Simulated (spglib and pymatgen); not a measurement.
# CrBrO structure problem

CrBrO: orthorhombic, a = 3.3527 Å, b = 3.9488 Å, c = 8.8693 Å, α = 90.00°, β = 90.00°, γ = 90.00°.

Problem. Compute d for (3 -1 -1) and (2 1 -1) and their interplanar angle.

Solution. d(3 -1 -1) = 1.068 Å, d(2 1 -1) = 1.520 Å, angle between normals 38.5°; both lie in the zone [215].

Problem. Give the spacings of the planes (1 0 -1) and (102) and the angle between them.

Solution. d(1 0 -1) = 3.136 Å, d(102) = 2.674 Å, angle between normals 57.8°; both lie in the zone [0 -1 0].

Problem. Give the spacings of the planes (3 -2 2) and (-1 1 2) and the angle between them.

Solution. d(3 -2 2) = 0.950 Å, d(-1 1 2) = 2.214 Å, angle between normals 136.4°; both lie in the zone [-6 -8 1].

Structure: Materials Project mp-27842, relaxed with DFT. Analysis: spglib and pymatgen, 0.01 Å.
